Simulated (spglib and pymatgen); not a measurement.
A powder of Ce(AsRh)2 is tetragonal.

Simulated powder pattern, Fe Kα, λ = 1.93735 Å (kinematic, ideal powder, no thermal factors, no anomalous dispersion; the 18 strongest lines at most, above 1 %, up to 2θ = 90°):

```json
[
 {"2θ (°)": "22.63", "I/Imax (%)": "2.9"},
 {"2θ (°)": "37.19", "I/Imax (%)": "14"},
 {"2θ (°)": "38.98", "I/Imax (%)": "5.0"},
 {"2θ (°)": "43.52", "I/Imax (%)": "68"},
 {"2θ (°)": "43.98", "I/Imax (%)": "100"},
 {"2θ (°)": "46.20", "I/Imax (%)": "4.1"},
 {"2θ (°)": "53.62", "I/Imax (%)": "69"},
 {"2θ (°)": "53.81", "I/Imax (%)": "1.6"},
 {"2θ (°)": "60.74", "I/Imax (%)": "19"},
 {"2θ (°)": "65.34", "I/Imax (%)": "21"},
 {"2θ (°)": "71.44", "I/Imax (%)": "32"},
 {"2θ (°)": "73.42", "I/Imax (%)": "4.4"},
 {"2θ (°)": "79.26", "I/Imax (%)": "23"},
 {"2θ (°)": "79.42", "I/Imax (%)": "1.1"},
 {"2θ (°)": "84.04", "I/Imax (%)": "15"},
 {"2θ (°)": "89.40", "I/Imax (%)": "20"}
]
```

Question: Index the lines and give the lattice centring and cell parameters.

Answer: Centring P, a = b = 4.296 Å, c = 9.876 Å, α = β = γ = 90.00°. Lines: 22.63° (002), 37.19° (110), 38.98° (111), 43.52° (103), 43.98° (112), 46.20° (004), 53.62° (200), 53.81° (104), 60.74° (114), 65.34° (105), 71.44° (213), 73.42° (204), 79.26° (220), 79.42° (214), 84.04° (116), 89.40° (215). The structure behind the pattern has space group P4/nmm, origin choice 1 (No. 129); the lines alone need not fix it.

The structure is the DFT-relaxed one (GGA, GGA+U or r2SCAN) of Materials Project entry mp-1087498. Analysis: spglib and pymatgen, 0.01 Å.
